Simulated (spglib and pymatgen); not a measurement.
## Rb3AlF6 in Fm-3m

Space group Fm-3m (No. 225); a = 8.845 Å, b = 8.845 Å, c = 8.845 Å, α = 90.00°, β = 90.00°, γ = 90.00°

```
atom  site  symmetry       x       y       z
----  ----  --------  ------  ------  ------
Rb      8c      -43m  0.2500  0.2500  0.2500
Rb      4b      m-3m  0.5000  0.5000  0.5000
Al      4a      m-3m  0.0000  0.0000  0.0000
F      24e      4m.m  0.0000  0.0000  0.2048
```

What layers does a cut along (111) meet, and what is the surface unit cell?

Surface mesh 6.254 Å × 6.254 Å, angle 120.0°, area 33.87 Å². The stacking repeats (up to a lateral shift) every 5.106 Å. Layers (atoms within 0.1 Å grouped), per mesh:

```
layer  height (Å)  atoms  formal charge  gap to next (Å)
-----  ----------  -----  -------------  ---------------
1            0.00     Rb             +1             0.23
2            0.23     F3             -3             1.05
3            1.28     Al             +3             1.05
4            2.32     F3             -3             0.23
5            2.55     Rb             +1             1.28
6            3.83     Rb             +1             1.28
```

With formal charges Rb +1, Al +3, F -1: every repeat unit of whole layers carries a dipole, Tasker type III (polar); the ideal cut needs charge compensation.

Structure: Materials Project mp-1113633, relaxed with DFT. By spglib and pymatgen, symprec 0.01 Å.
